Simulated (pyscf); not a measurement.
Structures and frequencies: ωB97X-D3(BJ)/def2-SVP in PySCF.

Estimate the classical barrier height and the reaction energy of O=W(=O)(OH)–OH + H₂S → O=W(=O)(OH)–SH + water (H₂O) at ωB97M-D3(BJ)/def2-TZVP. The step runs on the singlet surface, breaks O–W, H–S and forms S–W, H–O; take the separated reactants as zero.

ΔE‡ = 0.63 eV, ΔE = +0.18 eV. Zero-point energy shifts the barrier by +0.04 eV. It is a concerted two-bond exchange, with an imaginary mode of 1083i cm⁻¹. On the reactant side the descent ends in an adduct with a S–W contact, 0.49 eV under the separated species and 0.86 eV under the saddle at ωB97X-D3(BJ)/def2-TZVP. On the product side the descent ends in an adduct with a O–W contact (not fully relaxed), 0.45 eV under the separated species and 0.86 eV under the saddle at ωB97X-D3(BJ)/def2-TZVP. What is counted as formed (S–W) is already present as a longer contact in the reactant adduct; forming that adduct is a step of its own. What is counted as broken (O–W) persists as a longer contact in the product adduct; parting that adduct is a step of its own. At ωB97X-D3(BJ)/def2-TZVP the barrier from the zero used here is 0.38 eV. This saddle turned up in a search for another step; its sides and bond changes are read from the two ends of the descent. One saddle was located; it need not be the lowest between these sides. Elements past Kr carry the def2 core potentials, without spin-orbit coupling.
